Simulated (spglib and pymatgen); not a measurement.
## GdHoAl6 in P-6m2

Space group P-6m2 (No. 187); a = b = 6.266 Å, c = 4.590 Å, α = β = 90.00°, γ = 120.00°

```
atom  site  symmetry       x       y       z
----  ----  --------  ------  ------  ------
Gd      1b      -6m2  0.0000  0.0000  0.5000
Ho      1e      -6m2  0.6667  0.3333  0.0000
Al      3k       mm2  0.0413  0.5207  0.5000
Al      3j       mm2  0.1882  0.3763  0.0000
```

In the conventional cell, repeated periodically, the Al atom at (0.0413, 0.5207, 0.5000) of the first cell is removed; no atom relaxes.

Question: What space group results, and how do the sites split?

Answer: Orthorhombic, point group mm2 (order 4, from 12), Pearson symbol oS14. Geometry alone; nothing is said of energy. Sites in one of the equivalent settings:

Space group Amm2 (No. 38); a = 4.590 Å, b = 6.266 Å, c = 10.852 Å, α = 90.00°, β = 90.00°, γ = 90.00°

```tsv
atom	site	symmetry	x	y	z
Gd	2b	mm2	0.5000	0.5000	0.5000
Ho	2a	mm2	0.0000	0.0000	0.3333
Al	4e	m..	0.5000	0.2810	0.2397
Al	2a	mm2	0.0000	0.0000	0.8118
Al	4d	m..	0.0000	0.2822	0.0941
```

Structure: Materials Project mp-1224644, relaxed with DFT. Analysis: spglib and pymatgen, 0.01 Å.
